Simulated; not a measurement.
# N on Rh(111): change of the work function, part 2 of 3

Wanted: Δφ(θ) for N/Rh(111), starting from the fcc site.

Plane-wave DFT, PBE, built-in PAW.

So far, work function, upper face (eV): step 2 (the clean slab) 5.17.

### 3. The covered slab, k-mesh 6×6×1, coverage 0.25 ML

System of this step: Rh16N (N/Rh(111)). The cell holds 17 atoms: 16 Rh and 1 N. Its edges and angles: a = 5.374 Å, b = 5.374 Å, c = 26.125 Å, α = 90.0°, β = 90.0°, γ = 60.0°. Vacuum lies along c.

The clean slab as it ended is repeated in the plane and the adsorbate is set on one face; the cell's size fixes the coverage, and the k-mesh shrinks with it to keep the sampling density about even. Adsorbate and upper layers relax, since the dipole depends on the height.

input.yaml

```yaml
crystal:
  lattice:
    - [5.374011537, -1.0e-10, 0.0]
    - [2.6870057685, 4.6540305112, 0.0]
    - [0.0, 0.0, 26.1251100871]
  atoms:
    - { symbol: Rh, position: [0.0, 0.0, 0.344496156] }
    - { symbol: Rh, position: [0.1666666667, 0.1666666667, 0.4284740231] }
    - { symbol: Rh, position: [0.3333333333, 0.3333333333, 0.5123074307] }
    - { symbol: Rh, position: [0.0, 0.0, 0.5961242041] }
    - { symbol: Rh, position: [0.0, 0.5, 0.344496156] }
    - { symbol: Rh, position: [0.1666666667, 0.6666666667, 0.4284740231] }
    - { symbol: Rh, position: [0.3333333333, 0.8333333333, 0.5123074307] }
    - { symbol: Rh, position: [0.0, 0.5, 0.5961242041] }
    - { symbol: Rh, position: [0.5, 0.0, 0.344496156] }
    - { symbol: Rh, position: [0.6666666667, 0.1666666667, 0.4284740231] }
    - { symbol: Rh, position: [0.8333333333, 0.3333333333, 0.5123074307] }
    - { symbol: Rh, position: [0.5, 0.0, 0.5961242041] }
    - { symbol: Rh, position: [0.5, 0.5, 0.344496156] }
    - { symbol: Rh, position: [0.6666666667, 0.6666666667, 0.4284740231] }
    - { symbol: Rh, position: [0.8333333333, 0.8333333333, 0.5123074307] }
    - { symbol: Rh, position: [0.5, 0.5, 0.5961242041] }
    - { symbol: "N", position: [0.1666666667, 0.1666666667, 0.655503844] }
kpoints:
  mp_grid: { grid: [6, 6, 1] }
hamiltonian:
  xc: pbe
scf:
  occupations: { method: fermi_dirac, width: 0.1 }
  convergence: { dr2_threshold: 1.0e-08 }
efield:
  axis: 3
  dipole_correction: true
  ramp_position: 0.97
  ramp_width: 0.06
relax:
  f_tol: 0.02
  max_steps: 60
  constraints: [{ sites: [0, 1, 4, 5, 8, 9, 12, 13] }]
output:
  dos: { projected: true, e_range: [-8, 4] }
  write_potential: true
  write_density: true
  volumetric_format: npy
  elf: true
```

Run with:

```console
dft run input.yaml --threads 4 --pin off --max-ram 6144MiB --backend cpu --events-out ev --progress --plain --runs-dir out
```

Numbers of over 12 decimals in the logs are rounded to 6 here.

The program printed:

```text
[...]
Crystal: 17 atoms, lattice volume = 653.410 Å³
Basis set: ecut = 420 eV, 12741 PW (Γ), exchange–correlation on 72×72×360 points (8 copies of the dense FFT grid, shifted against one another)
Bands: 167, of which v1, the nominal top of the filled ones, is band 139 counted from 1 (138 counted from 0)
Symmetry: 6 space group operations
[...]
k-points: 7 of 36 (time reversal used)
[...]
SCF iter   1: F=—  HF=-102823.085194 eV  |F-HF|=—  |Δ(HF+E_count)|=         —  Δρ=7.24e-3  dr2=3.81e0  ethr=1.77e-3  p=-0.133 e·Å  D=-3.68e-2 V/Å  ΔV_dip=0.96 eV  dr2_dipole=1.38e0  V_vac-E_F(+/−)=6.02/5.06 eV  ⟨swp⟩=8.1  Hψ=5277  notcnv=0  defer=19
[...]
SCF iter  10: F=-102823.049928 eV  HF=-102823.049928 eV  |F-HF|=4.99e-8  |Δ(HF+E_count)|=   2.58e-8  Δρ=7.47e-7  dr2=6.63e-9  ethr=3.61e-12  p=-0.159 e·Å  D=-4.39e-2 V/Å  ΔV_dip=1.15 eV  dr2_dipole=9.08e-12  V_vac-E_F(+/−)=6.30/5.15 eV  ⟨swp⟩=16.6  Hψ=9107  notcnv=0
SCF 1 converged in 10 iterations: F = -102823.049928 eV  dr2 = 6.63e-9
[...]
relax step   1: F+E_penalty+E_count = -102823.04992810 eV  Δ(F+E_penalty+E_count) = +0.000e0 eV  max|allowed force component| = 4.247e0 eV/Å  Δτ_max = 0.0000 Å  (10 SCF iters, accepted)
[...]
SCF iter   1: F=—  HF=-102824.050993 eV  |F-HF|=—  |Δ(HF+E_count)|=         —  Δρ=9.78e-3  dr2=7.01e-1  ethr=2.09e-4  p=-0.159 e·Å  D=-4.39e-2 V/Å  ΔV_dip=1.15 eV  dr2_dipole=1.15e-1  V_vac-E_F(+/−)=6.31/5.16 eV  ⟨swp⟩=2.0  Hψ=4002  notcnv=0  defer=39
[...]
eigensolver tolerance schedule calibrated: the retry pair's looser diagonalisation under-reported the residual by θ = 0.17 (0.15/decade); ethr = c·dr2/N_el runs at the constant in force after the calibration composes with the one it found (an armed cap, an earlier calibration), c = 4.5e-2
[...]
SCF iter   2: F=—  HF=-102823.989196 eV  |F-HF|=—  |Δ(HF+E_count)|=   6.18e-2  Δρ=4.26e-3  dr2=1.03e-1  ethr=1.15e-4  p=-0.108 e·Å  D=-3.00e-2 V/Å  ΔV_dip=0.78 eV  dr2_dipole=6.28e-3  V_vac-E_F(+/−)=5.93/5.15 eV  ⟨swp⟩=3.0  Hψ=2449  notcnv=0  defer=39
[...]
SCF iter  11: F=-102823.979413 eV  HF=-102823.979413 eV  |F-HF|=2.06e-8  |Δ(HF+E_count)|=   9.53e-8  Δρ=4.20e-7  dr2=1.66e-9  ethr=1.64e-12  p=-0.111 e·Å  D=-3.07e-2 V/Å  ΔV_dip=0.80 eV  dr2_dipole=5.70e-12  V_vac-E_F(+/−)=5.95/5.15 eV  ⟨swp⟩=10.1  Hψ=7762  notcnv=0
SCF 2 converged in 11 iterations: F = -102823.979413 eV  dr2 = 1.66e-9
relax step   2: F+E_penalty+E_count = -102823.97941346 eV  Δ(F+E_penalty+E_count) = -9.295e-1 eV  max|allowed force component| = 2.240e0 eV/Å  Δτ_max = 0.1947 Å  (11 SCF iters, accepted)
SCF iter   1: F=—  HF=-102824.275578 eV  |F-HF|=—  |Δ(HF+E_count)|=         —  Δρ=8.78e-3  dr2=4.74e-1  ethr=2.60e-3  p=-0.111 e·Å  D=-3.07e-2 V/Å  ΔV_dip=0.80 eV  dr2_dipole=8.09e-2  V_vac-E_F(+/−)=5.94/5.14 eV  ⟨swp⟩=4.1  Hψ=2779  notcnv=0  defer=37
[...]
SCF iter  11: F=-102824.210832 eV  HF=-102824.210832 eV  |F-HF|=2.16e-8  |Δ(HF+E_count)|=   5.17e-8  Δρ=6.39e-7  dr2=5.03e-9  ethr=3.61e-12  p=-0.065 e·Å  D=-1.79e-2 V/Å  ΔV_dip=0.47 eV  dr2_dipole=8.93e-11  V_vac-E_F(+/−)=5.61/5.14 eV  ⟨swp⟩=15.4  Hψ=8477  notcnv=0
SCF 3 converged in 11 iterations: F = -102824.210832 eV  dr2 = 5.03e-9
[...]
relax step   3: F+E_penalty+E_count = -102824.21083220 eV  Δ(F+E_penalty+E_count) = -2.314e-1 eV  max|allowed force component| = 6.215e-1 eV/Å  Δτ_max = 0.1942 Å  (11 SCF iters, accepted)
[...]
relax step   4: F+E_penalty+E_count = -102824.23891794 eV  Δ(F+E_penalty+E_count) = -2.809e-2 eV  max|allowed force component| = 7.920e-2 eV/Å  Δτ_max = 0.0444 Å  (10 SCF iters, accepted)
[...]
relax step   5: F+E_penalty+E_count = -102824.23979076 eV  Δ(F+E_penalty+E_count) = -8.728e-4 eV  max|allowed force component| = 7.446e-2 eV/Å  Δτ_max = 0.0349 Å  (9 SCF iters, accepted)
SCF iter   1: F=—  HF=-102824.241662 eV  |F-HF|=—  |Δ(HF+E_count)|=         —  Δρ=1.30e-3  dr2=1.61e-2  ethr=6.85e-5  p=-0.066 e·Å  D=-1.82e-2 V/Å  ΔV_dip=0.48 eV  dr2_dipole=4.19e-3  V_vac-E_F(+/−)=5.62/5.15 eV  ⟨swp⟩=2.6  Hψ=2090  notcnv=0  defer=39
[...]
SCF iter   8: F=-102824.241499 eV  HF=-102824.241499 eV  |F-HF|=5.69e-8  |Δ(HF+E_count)|=   1.43e-7  Δρ=9.91e-7  dr2=7.37e-9  ethr=3.61e-12  p=-0.066 e·Å  D=-1.84e-2 V/Å  ΔV_dip=0.48 eV  dr2_dipole=1.89e-10  V_vac-E_F(+/−)=5.63/5.15 eV  ⟨swp⟩=12.1  Hψ=9360  notcnv=0
SCF 6 converged in 8 iterations: F = -102824.241499 eV  dr2 = 7.37e-9
relax step   6: F+E_penalty+E_count = -102824.24149885 eV  Δ(F+E_penalty+E_count) = -1.708e-3 eV  max|allowed force component| = 1.845e-3 eV/Å  Δτ_max = 0.0141 Å  (8 SCF iters, accepted)
NSCF: frozen V_eff on 7 k-points
[...]
WARN: The input density's exchange-correlation potential varies sharply where the density is thin. Do not read a vacuum level from v_tot or v_xc, or from such a field of the output density. On a cell that repeats whose density bears no net charge and no dipole along the vacuum's axis use v_es (v_loc + v_h of the components); under efield.dipole_correction with no amplitude use v_es + v_field, which holds any external [...]
SCF converged after 8 iterations
Free energy (F): -102824.241499 eV
[...]
Internal energy: -102823.354978 eV  (E = F + TS)
E sigma→0 (E₀):  -102823.798238 eV
Entropy (-TS):   -0.886521 eV (-52.148 meV/atom)
Fermi energy:    4.120391 eV
Dipole field:    D = -0.018391 V/Å  (p = -0.066410 e·Å, saw-weighted, corrected)
Work function:   Φ+ = 5.6267 eV   Φ− = 5.1462 eV
[...]
--- Forces (eV/Å), atoms counted from 1 ---
  atom   1  Rh    -0.03705817    -0.02139554     0.03904494
  atom   2  Rh     0.00000000    -0.00000000     0.02928572
  atom   3  Rh     0.00053011     0.00030606     0.00184513
  atom   4  Rh    -0.00041887    -0.00024184     0.00131401
  atom   5  Rh     0.00000000     0.04279109     0.03904494
  atom   6  Rh    -0.04834713     0.02791323    -0.08364935
  atom   7  Rh    -0.00000000    -0.00061212     0.00184513
  atom   8  Rh     0.00000000     0.00048367     0.00131401
  atom   9  Rh     0.03705817    -0.02139554     0.03904494
  atom  10  Rh    -0.00000000    -0.05582645    -0.08364935
  atom  11  Rh    -0.00053011     0.00030606     0.00184513
  atom  12  Rh     0.00041887    -0.00024184     0.00131401
  atom  13  Rh     0.00000000    -0.00000000     0.09481683
  atom  14  Rh     0.04834713     0.02791323    -0.08364935
  atom  15  Rh    -0.00000000     0.00000000    -0.00006457
  atom  16  Rh     0.00000000     0.00000000     0.00070610
  atom  17  N     -0.00000000     0.00000000    -0.00033300
  max |Σ_I F_I| component: 7.53e-5 eV/Å
--- Band table (eV; the first three rows and the last of 7) ---
  k-point 0: bands = [... 135 lower, 4.5197, 4.5906, 4.7335, 4.7514, 4.7514, 4.8247, 4.8954, 4.8954, ... 24 higher]
  k-point 1: bands = [... 135 lower, 4.3200, 4.3537, 4.4356, 4.4590, 4.5134, 4.5207, 4.5751, 4.6490, ... 24 higher]
  k-point 2: bands = [... 135 lower, 3.7532, 3.8588, 3.9945, 3.9989, 4.0776, 4.1282, 4.2065, 4.2453, ... 24 higher]
  k-point 6: bands = [... 135 lower, 3.7142, 3.9127, 3.9488, 4.0988, 4.1425, 4.1429, 4.2018, 4.2274, ... 24 higher]
--- Relaxed structure (6 steps of the walk, 6 accepted, 0 SCFs on fresh bases) ---
  F+E_penalty+E_count = -102824.24149885 eV   max|allowed force component| = 1.845e-3 eV/Å
  atoms:
    - { symbol: Rh, position: [-1.7959490104491815e-17, -1.7959490104491815e-17, 0.344496] }
    - { symbol: Rh, position: [0.166667, 0.166667, 0.428474] }
    - { symbol: Rh, position: [0.333641, 0.333641, 0.511909] }
    - { symbol: Rh, position: [-0.00383024, -0.00383024, 0.600753] }
    - { symbol: Rh, position: [0.0, 0.500000, 0.344496] }
    - { symbol: Rh, position: [0.166667, 0.666667, 0.428474] }
    - { symbol: Rh, position: [0.333641, 0.832719, 0.511909] }
    - { symbol: Rh, position: [-0.00383024, 0.507660, 0.600753] }
    - { symbol: Rh, position: [0.500000, -1.7959490104087922e-17, 0.344496] }
    - { symbol: Rh, position: [0.666667, 0.166667, 0.428474] }
    - { symbol: Rh, position: [0.832719, 0.333641, 0.511909] }
    - { symbol: Rh, position: [0.507660, -0.00383024, 0.600753] }
    - { symbol: Rh, position: [0.500000, 0.500000, 0.344496] }
    - { symbol: Rh, position: [0.666667, 0.666667, 0.428474] }
    - { symbol: Rh, position: [0.833333, 0.833333, 0.512914] }
    - { symbol: Rh, position: [0.500000, 0.500000, 0.594897] }
    - { symbol: N, position: [0.166667, 0.166667, 0.641187] }
```

Run time: 39 s. Hardware: 4 threads of AMD EPYC 9R45, shared host; peak memory 2.7 GiB.

This run has no spin polarisation although its electron count is odd.

Step by step:

| step | energy less that of the first step (eV) | largest force component (eV/Å) |
| --- | --- | --- |
| 1 | 0.0000 | 4.2472 |
| 2 | -0.9295 | 2.2399 |
| 3 | -1.1609 | 0.6215 |
| 4 | -1.1890 | 0.0792 |
| 5 | -1.1899 | 0.0745 |
| 6 | -1.1916 | 0.0018 |

Forces are held to the 6 operations that the run works with; a distortion that breaks them can't arise in this run.

The atoms that moved most (Å):

| atom | dx | dy | dz | length |
| --- | --- | --- | --- | --- |
| N17 | 0.000 | 0.000 | -0.374 | 0.374 |
| Rh4 | -0.031 | -0.018 | 0.121 | 0.126 |
| Rh12 | 0.031 | -0.018 | 0.121 | 0.126 |
| Rh8 | 0.000 | 0.036 | 0.121 | 0.126 |
| Rh16 | 0.000 | 0.000 | -0.032 | 0.032 |
| Rh15 | 0.000 | 0.000 | 0.016 | 0.016 |
| Rh7 | 0.000 | -0.003 | -0.010 | 0.011 |
| Rh11 | -0.002 | 0.001 | -0.010 | 0.011 |

The relaxed structure:

```xyz
17
Lattice="5.3740 0.0000 0.0000 2.6870 4.6540 0.0000 0.0000 0.0000 26.1251" Properties=species:S:1:pos:R:3
Rh    0.0000    0.0000    9.0000
Rh    1.3435    0.7757   11.1939
Rh    2.6895    1.5528   13.3737
Rh   -0.0309   -0.0178   15.6947
Rh    1.3435    2.3270    9.0000
Rh    2.6870    3.1027   11.1939
Rh    4.0305    3.8755   13.3737
Rh    1.3435    2.3627   15.6947
Rh    2.6870    0.0000    9.0000
Rh    4.0305    0.7757   11.1939
Rh    5.3715    1.5528   13.3737
Rh    2.7179   -0.0178   15.6947
Rh    4.0305    2.3270    9.0000
Rh    5.3740    3.1027   11.1939
Rh    6.7175    3.8784   13.3999
Rh    4.0305    2.3270   15.5418
N     1.3435    0.7757   16.7511
```

This step gave:

```yaml
energy_at_zero_smearing: -102823.7982 eV
work_function_upper_face: 5.627 eV
work_function_lower_face: 5.146 eV
dipole_along_the_normal: -0.06641 e·Å
step_between_the_vacuum_levels: 0.4805 eV
```

Running mean over 2.194 Å of the planar mean; the ramp of the sawtooth is left out. The electron's electrostatic potential energy less the Fermi level by z:

z (Å), electron's electrostatic potential energy less the Fermi level (eV) and a bar from the least value:
```
        4        5.1 #############################
        5        5.1 #############################
        6        5.1 #############################
        7        4.1 ############################
        8       -5.6 ############
        9      -12.7 #
       10      -13.1 
       11      -13.2 
       12      -13.3 
       13      -13.2 
       14      -12.5 #
       15      -12.4 #
       16      -13.1 
       17       -2.1 ##################
       18        4.7 #############################
       19        5.6 ##############################
       20        5.6 ##############################
       21        5.6 ##############################
       22        5.6 ##############################
       23        5.6 ##############################
```

The density of states has structure finer than the step of the table below, so its rows give means over 0.25 eV, whole bins alone (the curve runs from -8 to 1.98 eV). Peaks (eV: height): -5.050: 40.5, -4.270: 45.2, -3.460: 42.6, -3.100: 44.1, -2.410: 40.0, -1.560: 53.6, -0.960: 52.2.

The density of states by energy, zero at the Fermi level; means over each step:

energy (eV), density of states (states/eV a cell) and a bar:
```
    -7.50        0.0 
    -7.25        0.7 #
    -7.00        0.9 #
    -6.75        1.2 #
    -6.50        2.1 ##
    -6.25        6.6 ######
    -6.00        6.7 ######
    -5.75       12.4 ############
    -5.50       24.1 #######################
    -5.25       25.4 ########################
    -5.00       27.6 ##########################
    -4.75       22.0 #####################
    -4.50       19.0 ##################
    -4.25       24.5 #######################
    -4.00       18.0 #################
    -3.75       20.1 ###################
    -3.50       24.7 #######################
    -3.25       20.4 ###################
    -3.00       30.1 ############################
    -2.75       30.7 #############################
    -2.50       32.0 ##############################
    -2.25       24.9 #######################
    -2.00       26.1 ########################
    -1.75       18.8 ##################
    -1.50       26.0 ########################
    -1.25       23.8 ######################
    -1.00       24.9 #######################
    -0.75       26.6 #########################
    -0.50       26.5 #########################
    -0.25       21.2 ####################
     0.00       28.0 ##########################
     0.25       30.3 ############################
     0.50       27.5 ##########################
     0.75       14.7 ##############
     1.00        5.8 #####
     1.25        7.4 #######
     1.50        9.5 #########
     1.75        7.3 #######
```

Projected DOS per atom over height of the atomic layer and energy from the Fermi level. Layers: Rh4 Rh4 Rh4 Rh4 N from below.

Ten even steps from '0' (0.00 states/eV) to '9' (2.41 states/eV), each cell a mean:
```
11113
11123
22221
78751
76661
75571
84671
75671
74461
96661
88770
56661
45541
64651
55541
49833
28648
01125
00013
00000
00000
00000
```
Columns: height of the atomic layer (Å) from 9 to 16.8 (not evenly spaced); rows upwards: energy from the Fermi level (eV) from -7.96 to 1.95.

Valence density in the ca plane at fractional y = 0.167, with atoms of Rh and N within 0.2 Å of it. It is the smooth field of the valence electrons, not physical close to the nuclei.

Values in units of 1e0 e/Å³, 8 rows by 16 columns, each cell a mean:
```
1.2 0.9 0.3 0.4 0.6 1.5 0.4 1.4 0.5 0.1 0.0 0.0 0.0 0.0 0.0 0.0
0.5 0.5 1.6 2.6 0.4 0.7 0.3 0.6 0.2 0.0 0.0 0.0 0.0 0.0 0.0 0.0
0.2 0.3 4.9 8.0 0.4 0.3 0.2 0.3 0.1 0.0 0.0 0.0 0.0 0.0 0.0 0.0
0.5 0.5 1.7 2.8 0.4 0.6 0.3 0.7 0.2 0.0 0.0 0.0 0.0 0.0 0.0 0.0
1.2 0.9 0.3 0.4 0.6 1.5 0.4 1.4 0.5 0.1 0.0 0.0 0.0 0.0 0.0 0.0
0.5 0.5 1.6 2.6 0.4 0.7 0.2 0.6 1.2 0.3 0.0 0.0 0.0 0.0 0.0 0.0
0.2 0.3 4.9 8.0 0.4 0.3 0.2 0.4 2.8 0.9 0.0 0.0 0.0 0.0 0.0 0.0
0.5 0.5 1.8 2.8 0.4 0.6 0.2 0.6 1.3 0.4 0.0 0.0 0.0 0.0 0.0 0.0
```
Columns run along c (16.0 Å, from fractional 0.31 to 0.93 of the cell), rows up along a (5.4 Å). Atoms in or near the plane, at fractional coordinates: Rh at (0.43, 0.17), Rh at (0.43, 0.67), N at (0.64, 0.17).

ELF in the ca plane at fractional y = 0.167, with atoms of Rh and N within 0.2 Å of it. It is the smooth field of the valence electrons, not physical close to the nuclei.

Ten even steps from '0' (0.00) to '9' (0.85), each cell a mean:
```
24543222222224542223443233210000000000000000
24442222322224542223443211000000000000000000
23322224653223332222332211000000000000000000
33223247885232222222233221000000000000000000
33333258986233322222333221000000000000000000
23222247875232222222222221000000000000000000
23332224543223332223333211000000000000000000
24542222222224542223453211000000000000000000
24442222322224542223443344210000000000000000
23322234553223332222224788641000000000000000
33223247885232222222248689962000000000000000
33333258986233322111257359973100000000000000
23222247875232222222247789962000000000000000
23332224543222332222234788631000000000000000
```
Columns run along c (16.0 Å, from fractional 0.31 to 0.93 of the cell), rows up along a (5.4 Å). Atoms in or near the plane, at fractional coordinates: Rh at (0.43, 0.17), Rh at (0.43, 0.67), N at (0.64, 0.17).

Electrostatic potential energy in the ca plane at fractional y = 0.167, with atoms of Rh and N within 0.2 Å of it. With pseudopotentials it is smooth inside the atoms' cores, unlike the true potential.

Ten even steps from '0' (-56 eV) to '9' (10 eV), each cell a mean:
```
85458998889986457987547899999999999999999999
86468998889986458987557899999999999999999999
98788974247887778998778999999999999999999999
99899840003899899999889999999999999999999999
99999830002899999999999999999999999999999999
98889851004898889999889999999999999999999999
87678985457887678998668999999999999999999999
85458998889986458987547899999999999999999999
86468998889986458987557899999999999999999999
98788974347887778998777779999999999999999999
99899840003899899999885127999999999999999999
99999830002899999999983005999999999999999999
99889850004898889999886237999999999999999999
87678985457887778998777889999999999999999999
```
Columns run along c (16.0 Å, from fractional 0.31 to 0.93 of the cell; values clipped at the 3rd and 97th percentile), rows up along a (5.4 Å). Atoms in or near the plane, at fractional coordinates: Rh at (0.43, 0.17), Rh at (0.43, 0.67), N at (0.64, 0.17).

The relaxation took 6 steps and lowered the energy by 1.2 eV; the largest force on the free atoms ends at 0.0018 eV/Å.

By hand: a sheet of dipoles makes a step −p/(ε₀A) in the electron's potential. With e/ε₀ = 180.95 V·Å, p = -0.06641 e·Å and A = 25.01 Å², that is −180.95 × (-0.06641) / 25.01 = +0.480 eV, and the two vacuum levels of the run differ by +0.480 eV.

The covered face has 5.63 eV, +0.46 eV against the clean one; the bare back face has moved by -0.02 eV, a measure of how thin the slab is.

[end of part 2 of 3]

[Logs are printed without paths, hosts, clocks, repeated set-up lines and the standing remarks that a program may print on its own settings, such as how far it seeks lower states.]

[Hosts, paths, dates, database ids (printed as entryN), source tags and the programs' standing remarks are cut or masked in the printed files.]

[Maps of the electrostatic potential energy from the program leave out the sawtooth potential of an applied field or a dipole correction, so their vacuum need not be flat; planar profiles and work functions include it.]

[The density of states shown here was stored with 400 of the rows of the run's finer table, so its peaks can read low, often by over a quarter, or be missed, and its means over a window can be off by a tenth or more.]
